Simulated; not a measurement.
Some atoms of an NVE trajectory of InP (zinc blende), cell In32P32, started from the crystal [in the run: it stayed crystalline; mean temperature 288 K (target 300 K); density 4.72 g/cm³]; time step 2.0 fs, velocity Verlet. The numbers are results of PBEsol (plane waves, PAW), not measurements. On the run's last frame a denser k-mesh moved the forces by 0.017 eV/Å rms, the static pressure by -0.12 GPa and the free energy by -64 meV/atom, which is about how far such values are converged.

```json
[
 {"atom": "P2", "mass (u)": "30.974", "x y z (Å)": "1.62220 1.12294 4.50836", "v (Å/fs)": "0.007935 0.003316 0.001069", "F (eV/Å)": "-1.1857 0.3779 0.6213"},
 {"atom": "In7", "mass (u)": "114.818", "x y z (Å)": "2.77902 2.68491 0.13750", "v (Å/fs)": "0.000325 0.001877 -0.001200", "F (eV/Å)": "0.4797 0.3596 -0.2004"},
 {"atom": "In9", "mass (u)": "114.818", "x y z (Å)": "0.09383 -0.34666 6.02620", "v (Å/fs)": "0.001372 -0.001039 -0.000925", "F (eV/Å)": "-0.1479 0.5029 -0.1586"},
 {"atom": "P16", "mass (u)": "30.974", "x y z (Å)": "4.45625 4.16758 10.48717", "v (Å/fs)": "-0.001086 -0.001410 -0.002020", "F (eV/Å)": "-0.3461 -0.4629 0.2218"},
 {"atom": "In19", "mass (u)": "114.818", "x y z (Å)": "-0.03486 8.58723 3.04172", "v (Å/fs)": "-0.001521 -0.000004 0.001311", "F (eV/Å)": "0.2577 -0.2340 0.0732"},
 {"atom": "In39", "mass (u)": "114.818", "x y z (Å)": "8.87467 2.29920 0.21803", "v (Å/fs)": "-0.001520 -0.000790 -0.001650", "F (eV/Å)": "-0.5617 0.5606 -0.3910"},
 {"atom": "In47", "mass (u)": "114.818", "x y z (Å)": "8.75669 2.68584 5.78827", "v (Å/fs)": "0.001316 0.000883 0.001928", "F (eV/Å)": "0.6165 0.8659 0.8306"},
 {"atom": "In49", "mass (u)": "114.818", "x y z (Å)": "6.03163 5.60887 0.13408", "v (Å/fs)": "-0.000437 0.001291 -0.000913", "F (eV/Å)": "-0.1658 -0.4575 -0.0153"}
]
```

Task: Give their positions one step later.

Result: x' = x + vΔt + FΔt²/(2m), with 1 eV/(Å·u) = 0.0096485 Å/fs².
```json
[
 {"atom": "P2", "x' y' z' (Å)": "1.63733 1.12980 4.51088"},
 {"atom": "In7", "x' y' z' (Å)": "2.77975 2.68873 0.13507"},
 {"atom": "In9", "x' y' z' (Å)": "0.09655 -0.34866 6.02432"},
 {"atom": "P16", "x' y' z' (Å)": "4.45386 4.16447 10.48327"},
 {"atom": "In19", "x' y' z' (Å)": "-0.03786 8.58718 3.04435"},
 {"atom": "In39", "x' y' z' (Å)": "8.87154 2.29772 0.21466"},
 {"atom": "In47", "x' y' z' (Å)": "8.75943 2.68775 5.79226"},
 {"atom": "In49", "x' y' z' (Å)": "6.03073 5.61137 0.13225"}
]
```
